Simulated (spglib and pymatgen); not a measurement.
TmClO: a form to analyse

A powder of TmClO is trigonal.

Simulated powder pattern, Cu Kα, λ = 1.54184 Å (kinematic, ideal powder, no thermal factors, no anomalous dispersion; the 18 strongest lines at most, above 1 %, up to 2θ = 90°):

```csv
2θ (°),I/Imax (%)
9.43,100
18.93,9.2
28.46,61
28.55,14
30.56,8.7
32.05,61
35.75,38
38.39,11
42.70,10.0
45.30,17
49.05,29
50.07,11
53.79,11
57.69,8.8
57.74,13
59.80,10
63.95,15
80.89,8.8
```

Assign Miller indices and find the cell.

Centring R, a = 3.7145 Å, b = 3.7145 Å, c = 28.1339 Å, α = 90.00°, β = 90.00°, γ = 120.00°. Lines: 9.43° (0003), 18.93° (0006), 28.46° (0 1 -1 2), 28.55° (0009), 30.56° (1 0 -1 4), 32.05° (0 1 -1 5), 35.75° (1 0 -1 7), 38.39° (0 0 0 12), 42.70° (1 0 -1 10), 45.30° (0 1 -1 11), 49.05° (1 1 -2 0), 50.07° (1 1 -2 3), 53.79° (0 1 -1 14), 57.69° (2 0 -2 2), 57.74° (1 1 -2 9), 59.80° (2 0 -2 5), 63.95° (1 1 -2 12), 80.89° (1 2 -3 5)+(1 0 -1 22). The structure behind the pattern has space group R-3m, hexagonal axes (No. 166); the lines alone need not fix it.

Structure: Materials Project mp-772295, relaxed with DFT. Analysis: spglib and pymatgen, 0.01 Å.
